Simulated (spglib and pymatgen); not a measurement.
Simulated powder pattern, Fe Kα, λ = 1.93735 Å (kinematic, ideal powder, no thermal factors, no anomalous dispersion; the 14 strongest lines at most, above 1 %, up to 2θ = 90°):

```json
[
 {"2θ (°)": "33.36", "I/Imax (%)": "14"},
 {"2θ (°)": "35.87", "I/Imax (%)": "40"},
 {"2θ (°)": "42.65", "I/Imax (%)": "19"},
 {"2θ (°)": "44.63", "I/Imax (%)": "29"},
 {"2θ (°)": "46.02", "I/Imax (%)": "19"},
 {"2θ (°)": "49.79", "I/Imax (%)": "100"},
 {"2θ (°)": "51.00", "I/Imax (%)": "29"},
 {"2θ (°)": "52.27", "I/Imax (%)": "46"},
 {"2θ (°)": "70.06", "I/Imax (%)": "8.8"},
 {"2θ (°)": "76.04", "I/Imax (%)": "11"},
 {"2θ (°)": "78.46", "I/Imax (%)": "6.2"},
 {"2θ (°)": "81.30", "I/Imax (%)": "19"},
 {"2θ (°)": "83.30", "I/Imax (%)": "24"},
 {"2θ (°)": "85.61", "I/Imax (%)": "22"}
]
```

**Question.** To which candidate does the pattern belong?
A) Zr3Ti2Si3, P6₃/mcm (No. 193), a = b = 7.7943 Å, c = 5.3279 Å, α = β = 90.00°, γ = 120.00°
B) Zr(FeSi)2, I4/mmm (No. 139), a = b = 3.8438 Å, c = 9.1691 Å, α = β = γ = 90.00°
C) ZrSiTe, P4/nmm, origin choice 1 (No. 129), a = b = 3.6912 Å, c = 10.1454 Å, α = β = γ = 90.00°
D) ZrSiS, P4/nmm, origin choice 1 (No. 129), a = b = 3.5543 Å, c = 8.1176 Å, α = β = γ = 90.00°

**Answer.** A, Zr3Ti2Si3, P6₃/mcm (No. 193), a = b = 7.7943 Å, c = 5.3279 Å, α = β = 90.00°, γ = 120.00°

Other candidates: ZrSiS, DFT-relaxed, Materials Project mp-3938; Zr(FeSi)2, DFT-relaxed, Materials Project mp-569247; ZrSiTe, DFT-relaxed, Materials Project mp-19917.

Structure: Materials Project mp-1215386, relaxed with DFT. Worked out with spglib and pymatgen to 0.01 Å.
